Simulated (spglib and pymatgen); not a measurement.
Simulated powder pattern, Fe Kα, λ = 1.93735 Å (kinematic, ideal powder, no thermal factors, no anomalous dispersion; the 14 strongest lines at most, above 1 %, up to 2θ = 90°):

| 2θ (°) | I/Imax (%) |
|---|---|
| 17.80 | 15 |
| 30.72 | 22 |
| 36.05 | 11 |
| 40.19 | 100 |
| 42.00 | 70 |
| 55.08 | 17 |
| 55.30 | 12 |
| 56.51 | 27 |
| 60.90 | 35 |
| 71.80 | 14 |
| 73.43 | 8.3 |
| 75.50 | 35 |
| 86.63 | 9.6 |
| 86.81 | 13 |

Question: Pick the candidate that matches the pattern.
A. Sr2CoMoO6, I4/mmm (No. 139), a = b = 5.4803 Å, c = 8.3303 Å, α = β = γ = 90.00°
B. SrNdVO4, I4mm (No. 107), a = b = 3.9104 Å, c = 12.6277 Å, α = β = γ = 90.00°
C. SrNdCoO4, I4mm (No. 107), a = b = 3.8230 Å, c = 12.5231 Å, α = β = γ = 90.00°
D. Sr2NdMn2O7, I4/mmm (No. 139), a = b = 3.9151 Å, c = 20.1014 Å, α = β = γ = 90.00°

Answer: C, SrNdCoO4, I4mm (No. 107), a = b = 3.8230 Å, c = 12.5231 Å, α = β = γ = 90.00°

Other candidates: SrNdVO4, DFT-relaxed, Materials Project mp-1217977; Sr2NdMn2O7, DFT-relaxed, Materials Project mp-1218717; Sr2CoMoO6, DFT-relaxed, Materials Project mp-560723.

Coordinates from mp-1218151 of the Materials Project (computed, not measured). Analysis: spglib and pymatgen, 0.01 Å.
